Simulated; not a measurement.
A run for the program: R-B3LYP/def2-TZVPP on CH6Si2 (SMILES C[Si][SiH3]), a point of a torsion scan.

Input for the program:
```yaml
crystal:
  periodic: [false, false, false]
  atoms:
    - {symbol: C, position_ang: [1.73845022, -0.07994257, 0.03814483]}
    - {symbol: Si, position_ang: [0.33817614, 0.64038933, -1.07734925]}
    - {symbol: Si, position_ang: [-1.61306186, 0.13681598, 0.03183171]}
    - {symbol: H, position_ang: [1.61586074, -1.15487373, 0.16494428]}
    - {symbol: H, position_ang: [2.72658101, 0.08458127, -0.38729120]}
    - {symbol: H, position_ang: [1.73504514, 0.36857473, 1.03114472]}
    - {symbol: H, position_ang: [-1.89511734, 0.18223062, 1.47727971]}
    - {symbol: H, position_ang: [-2.05430746, -1.21181663, -0.37120238]}
    - {symbol: H, position_ang: [-2.62302155, 1.05108604, -0.53606930]}
basis:
  gaussian:
    orbitals: def2-TZVPP
hamiltonian:
  xc: {name: B3LYP}
scf: {lower_state_search: off}
```

Program output:

```
WARN dft: RAYON_NUM_THREADS=1 ignored (pool sized by the plan → 1); use --threads N
Functional definition: B3LYP
these checks for a lower state are left out or cut short: stability, starts, cluster_reference, orbital_swaps, neighbouring_geometries, increment
integrals: 0.11 GiB planned
1116 factors; their error is unknown
mean field: 0.92 GiB planned
mean field evaluation 1: about -16882.9981 eV, gradient 5.6e1 eV
mean field evaluation 2: about -16876.1826 eV, gradient 6.9e1 eV
mean field evaluation 4: about -16890.3132 eV, gradient 2.8e0 eV
mean field evaluation 8: about -16890.3357 eV, gradient 3.2e-2 eV
mean field evaluation 16: about -16890.3498 eV, gradient 4.5e-5 eV
mean field -16890.34975869 eV, -620.7089049418 hartree, gradient 2.3e-6 eV, S^2 0.000000; 0 other end points of the search recorded, 0 dependent functions left out
reference -16890.35002984 eV, -620.7089149063 hartree; 20, 20 occupied and 179, 179 virtual orbitals, 1116 factors
Total energy: -16890.35002984 eV, -620.7089149063 hartree
Checks for a lower state left out: stability, starts, cluster_reference, orbital_swaps, neighbouring_geometries, increment
```

The run converged.

Cost: about 2.3 core-seconds (a rough figure).
